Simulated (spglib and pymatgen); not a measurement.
This cell was written in a non-standard basis with a shifted origin.

```
CELL_PARAMETERS angstrom
      2.28729    -1.99781    -2.27222
     -9.48045    -3.25353    -6.68271
     -0.71533     3.64636    -0.76046
ATOMIC_POSITIONS crystal
  Cu 0.26120 0.35201 0.46196
  Cu 0.26120 0.81230 0.46196
  Cu 0.59453 0.97625 0.12863
  Cu 0.59453 0.51596 0.12863
  Na 0.92787 0.16413 0.79529
  S  0.92787 0.75121 0.79529
  S  0.26120 0.00561 0.46196
  S  0.59453 0.32265 0.12863
  S  0.92787 0.57705 0.79529
```

Question: Determine the space group and list the independent atoms.

Answer: Trigonal, point group -3m, Pearson symbol hP9; the primitive cell holds 9 atoms. Sites, in one of the equivalent choices of origin:

Space group P-3m1 (No. 164); a = b = 3.793 Å, c = 12.047 Å, α = β = 90.00°, γ = 120.00°

```
atom  site  symmetry       x       y       z
----  ----  --------  ------  ------  ------
Na      1b      -3m.  0.0000  0.0000  0.5000
Cu      2d       3m.  0.3333  0.6667  0.1482
Cu      2d       3m.  0.6667  0.3333  0.3121
S       2c       3m.  0.0000  0.0000  0.0871
S       2d       3m.  0.3333  0.6667  0.3415
```

Structure: Materials Project mp-29069, relaxed with DFT. By spglib and pymatgen, symprec 0.01 Å.
